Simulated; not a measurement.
Job for Zn(F)(NH2) (FH2NZn), SMILES [NH2][Zn][F], PBE-D3(BJ)/def2-TZVP.

Input for the program:
```yaml
crystal:
  periodic: [false, false, false]
  atoms:
    - {symbol: Zn, position_ang: [-0.13022191, 0.09955884, -0.04366578]}
    - {symbol: F, position_ang: [0.92771876, 1.07127892, -0.94285924]}
    - {symbol: N, position_ang: [-0.39060719, -1.34123739, 1.02800803]}
    - {symbol: H, position_ang: [-0.95829454, -2.08420591, 0.64652024]}
    - {symbol: H, position_ang: [-0.75026667, -1.15540790, 1.95312991]}
basis:
  gaussian:
    orbitals: def2-TZVP
hamiltonian:
  xc: pbe
  dispersion: d3bj
relax: {f_tol: 0.002, max_steps: 200}
```

It prints:

```
WARN dft: RAYON_NUM_THREADS=1 ignored (pool sized by the plan → 1); use --threads N
Functional definition: PBE
integrals: 0.04 GiB planned
859 factors; their error is unknown
mean field: 0.31 GiB planned
mean field evaluation 1: about -52633.9375 eV, gradient 1.0e2 eV
mean field evaluation 2: about -52539.6685 eV, gradient 2.4e2 eV
mean field evaluation 4: about -52649.9098 eV, gradient 1.8e1 eV
mean field evaluation 8: about -52650.4308 eV, gradient 1.6e-1 eV
mean field evaluation 16: about -52650.4153 eV, gradient 1.9e-4 eV
mean field -52650.41529035 eV, -1934.8670741871 hartree, gradient 4.6e-5 eV, S^2 0.000000; 0 other end points of the search recorded, 0 dependent functions left out
the calculation of the forces begins
reference -52650.41533354 eV, -1934.8670757745 hartree; 24, 24 occupied and 98, 98 virtual orbitals, 859 factors
relax step   1: F+E_penalty+E_count = -52650.47215638 eV  Δ(F+E_penalty+E_count) = +0.000e0 eV  max|allowed force component| = 1.403e0 eV/Å  Δτ_max = 0.0000 Å  (27 SCF iters, accepted)
these checks for a lower state are left out or cut short: starts, cluster_reference, orbital_swaps, neighbouring_geometries, increment
integrals: 0.04 GiB planned
859 factors; their error is unknown
mean field: 0.31 GiB planned
mean field -52650.58275019 eV, -1934.8732282226 hartree, gradient 1.4e-5 eV, S^2 0.000000; 0 other end points of the search recorded, 0 dependent functions left out
the calculation of the forces begins
reference -52650.58279339 eV, -1934.8732298105 hartree; 24, 24 occupied and 98, 98 virtual orbitals, 859 factors
relax step   2: F+E_penalty+E_count = -52650.63918933 eV  Δ(F+E_penalty+E_count) = -1.670e-1 eV  max|allowed force component| = 6.831e-1 eV/Å  Δτ_max = 0.1021 Å  (30 SCF iters, accepted)
these checks for a lower state are left out or cut short: starts, cluster_reference, orbital_swaps, neighbouring_geometries, increment
integrals: 0.04 GiB planned
859 factors; their error is unknown
mean field: 0.31 GiB planned
mean field evaluation 32: about -52650.6619 eV, gradient 1.9e-5 eV
mean field -52650.66194964 eV, -1934.8761387489 hartree, gradient 1.9e-5 eV, S^2 0.000000; 0 other end points of the search recorded, 0 dependent functions left out
the calculation of the forces begins
reference -52650.66199284 eV, -1934.8761403364 hartree; 24, 24 occupied and 98, 98 virtual orbitals, 859 factors
relax step   3: F+E_penalty+E_count = -52650.71800551 eV  Δ(F+E_penalty+E_count) = -7.882e-2 eV  max|allowed force component| = 4.958e-1 eV/Å  Δτ_max = 0.1935 Å  (36 SCF iters, accepted)
these checks for a lower state are left out or cut short: starts, cluster_reference, orbital_swaps, neighbouring_geometries, increment
integrals: 0.04 GiB planned
859 factors; their error is unknown
mean field: 0.31 GiB planned
mean field -52650.66751272 eV, -1934.8763431883 hartree, gradient 2.4e-5 eV, S^2 0.000000; 0 other end points of the search recorded, 0 dependent functions left out
the calculation of the forces begins
reference -52650.66755624 eV, -1934.8763447876 hartree; 24, 24 occupied and 98, 98 virtual orbitals, 859 factors
relax step   4: F+E_penalty+E_count = -52650.72368357 eV  Δ(F+E_penalty+E_count) = -5.678e-3 eV  max|allowed force component| = 4.449e-1 eV/Å  Δτ_max = 0.0311 Å  (30 SCF iters, accepted)
these checks for a lower state are left out or cut short: starts, cluster_reference, orbital_swaps, neighbouring_geometries, increment
integrals: 0.04 GiB planned
859 factors; their error is unknown
mean field: 0.32 GiB planned
mean field -52650.67840645 eV, -1934.8767435254 hartree, gradient 2.0e-5 eV, S^2 0.000000; 0 other end points of the search recorded, 0 dependent functions left out
the calculation of the forces begins
reference -52650.67844994 eV, -1934.8767451238 hartree; 24, 24 occupied and 98, 98 virtual orbitals, 859 factors
relax step   5: F+E_penalty+E_count = -52650.73469217 eV  Δ(F+E_penalty+E_count) = -1.101e-2 eV  max|allowed force component| = 5.645e-2 eV/Å  Δτ_max = 0.0231 Å  (30 SCF iters, accepted)
these checks for a lower state are left out or cut short: starts, cluster_reference, orbital_swaps, neighbouring_geometries, increment
integrals: 0.04 GiB planned
859 factors; their error is unknown
mean field: 0.31 GiB planned
mean field -52650.67859004 eV, -1934.8767502722 hartree, gradient 1.9e-5 eV, S^2 0.000000; 0 other end points of the search recorded, 0 dependent functions left out
the calculation of the forces begins
reference -52650.67863354 eV, -1934.8767518710 hartree; 24, 24 occupied and 98, 98 virtual orbitals, 859 factors
relax step   6: F+E_penalty+E_count = -52650.73488280 eV  Δ(F+E_penalty+E_count) = -1.906e-4 eV  max|allowed force component| = 1.119e-2 eV/Å  Δτ_max = 0.0029 Å  (32 SCF iters, accepted)
these checks for a lower state are left out or cut short: starts, cluster_reference, orbital_swaps, neighbouring_geometries, increment
integrals: 0.04 GiB planned
859 factors; their error is unknown
mean field: 0.32 GiB planned
mean field -52650.67860308 eV, -1934.8767507515 hartree, gradient 1.9e-5 eV, S^2 0.000000; 0 other end points of the search recorded, 0 dependent functions left out
the calculation of the forces begins
reference -52650.67864660 eV, -1934.8767523507 hartree; 24, 24 occupied and 98, 98 virtual orbitals, 859 factors
relax step   7: F+E_penalty+E_count = -52650.73489626 eV  Δ(F+E_penalty+E_count) = -1.346e-5 eV  max|allowed force component| = 2.521e-3 eV/Å  Δτ_max = 0.0019 Å  (32 SCF iters, accepted)
these checks for a lower state are left out or cut short: starts, cluster_reference, orbital_swaps, neighbouring_geometries, increment
integrals: 0.04 GiB planned
859 factors; their error is unknown
mean field: 0.31 GiB planned
mean field evaluation 64: about -52650.6786 eV, gradient 1.5e-5 eV
mean field -52650.67860336 eV, -1934.8767507618 hartree, gradient 3.8e-5 eV, S^2 0.000000; 0 other end points of the search recorded, 0 dependent functions left out
the calculation of the forces begins
reference -52650.67864688 eV, -1934.8767523610 hartree; 24, 24 occupied and 98, 98 virtual orbitals, 859 factors
relax step   8: F+E_penalty+E_count = -52650.73489729 eV  Δ(F+E_penalty+E_count) = -1.036e-6 eV  max|allowed force component| = 4.564e-4 eV/Å  Δτ_max = 0.0004 Å  (19 SCF iters, accepted)
integrals: 0.04 GiB planned
859 factors; their error is unknown
mean field: 0.31 GiB planned
mean field -52650.67860336 eV, -1934.8767507618 hartree, gradient 3.8e-5 eV, S^2 0.000000; 1 other end points of the search recorded, 0 dependent functions left out
the calculation of the forces begins
reference -52650.67864688 eV, -1934.8767523610 hartree; 24, 24 occupied and 98, 98 virtual orbitals, 859 factors
Total energy: -52650.73494081 eV, -1934.8788211248 hartree
Atom 0 at     0.139491    -0.051822     0.007890 Å, force    -0.000175    -0.000456     0.000362 eV/Å
Atom 1 at     0.796042     1.218707    -1.016734 Å, force    -0.000079    -0.000093     0.000075 eV/Å
Atom 2 at    -0.371689    -1.427981     1.085260 Å, force    -0.000067     0.000242    -0.000222 eV/Å
Atom 3 at    -1.039879    -2.050191     0.623870 Å, force     0.000131    -0.000054    -0.000418 eV/Å
Atom 4 at    -0.825636    -1.098727     1.940846 Å, force     0.000191     0.000362     0.000203 eV/Å
Dipole moment:    -0.401325    -0.287824     0.273190 e Å
```

Self-consistency was reached.

Cost: around 8 core-seconds (rough).
